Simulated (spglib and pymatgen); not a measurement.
Space group I4/mmm (No. 139); a = 4.229 Å, b = 4.229 Å, c = 13.461 Å, α = 90.00°, β = 90.00°, γ = 90.00°

```json
[
 {"atom": "Rb", "site": "4e", "symmetry": "4mm", "x": "0.0000", "y": "0.0000", "z": "0.3564"},
 {"atom": "Fe", "site": "2a", "symmetry": "4/mmm", "x": "0.0000", "y": "0.0000", "z": "0.0000"},
 {"atom": "F", "site": "4e", "symmetry": "4mm", "x": "0.0000", "y": "0.0000", "z": "0.1487"},
 {"atom": "F", "site": "4c", "symmetry": "mmm.", "x": "0.0000", "y": "0.5000", "z": "0.0000"}
]
```

All Fe atoms are moved by 0.15 Å along [001], the rest is kept.

Give the symmetry of the changed crystal and its independent sites.

Tetragonal, point group 4mm (order 8, from 16), Pearson symbol tI14. (No energy is implied.) Sites in one of the equivalent settings:

Space group I4mm (No. 107); a = 4.2287 Å, b = 4.2287 Å, c = 13.4610 Å, α = 90.00°, β = 90.00°, γ = 90.00°

```
atom  site  symmetry       x       y       z
----  ----  --------  ------  ------  ------
Rb      2a       4mm  0.0000  0.0000  0.3564
Rb      2a       4mm  0.0000  0.0000  0.6436
Fe      2a       4mm  0.0000  0.0000  0.0111
F       2a       4mm  0.0000  0.0000  0.1487
F       2a       4mm  0.0000  0.0000  0.8513
F       4b      2mm.  0.0000  0.5000  0.0000
```

Structure: Materials Project mp-1206640, relaxed with DFT. By spglib and pymatgen, symprec 0.01 Å.
